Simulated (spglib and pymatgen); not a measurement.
Space group Im-3 (No. 204); a = 9.337 Å, b = 9.337 Å, c = 9.337 Å, α = 90.00°, β = 90.00°, γ = 90.00°

```tsv
atom	site	symmetry	x	y	z
La	2a	m-3.	0.0000	0.0000	0.0000
Sb	24g	m..	0.0000	0.1586	0.3412
Ru	8c	.-3.	0.2500	0.2500	0.2500
```

**Question.** List all atoms of the conventional cell.

**Answer.** 34 atoms, in fractional coordinates:

```
atom       x       y       z
----  ------  ------  ------
La    0.0000  0.0000  0.0000
La    0.5000  0.5000  0.5000
Sb    0.0000  0.1586  0.3412
Sb    0.0000  0.1586  0.6588
Sb    0.0000  0.8414  0.3412
Sb    0.0000  0.8414  0.6588
Sb    0.1586  0.3412  0.0000
Sb    0.1586  0.6588  0.0000
Sb    0.1588  0.5000  0.3414
Sb    0.1588  0.5000  0.6586
Sb    0.3412  0.0000  0.1586
Sb    0.3412  0.0000  0.8414
Sb    0.3414  0.1588  0.5000
Sb    0.3414  0.8412  0.5000
Sb    0.5000  0.3414  0.1588
Sb    0.5000  0.3414  0.8412
Sb    0.5000  0.6586  0.1588
Sb    0.5000  0.6586  0.8412
Sb    0.6586  0.1588  0.5000
Sb    0.6586  0.8412  0.5000
Sb    0.6588  0.0000  0.1586
Sb    0.6588  0.0000  0.8414
Sb    0.8412  0.5000  0.3414
Sb    0.8412  0.5000  0.6586
Sb    0.8414  0.3412  0.0000
Sb    0.8414  0.6588  0.0000
Ru    0.2500  0.2500  0.2500
Ru    0.2500  0.2500  0.7500
Ru    0.2500  0.7500  0.2500
Ru    0.2500  0.7500  0.7500
Ru    0.7500  0.2500  0.2500
Ru    0.7500  0.2500  0.7500
Ru    0.7500  0.7500  0.2500
Ru    0.7500  0.7500  0.7500
```

The structure is the DFT-relaxed one (GGA, GGA+U or r2SCAN) of Materials Project entry mp-1188603. (spglib and pymatgen; tolerance 0.01 Å.)
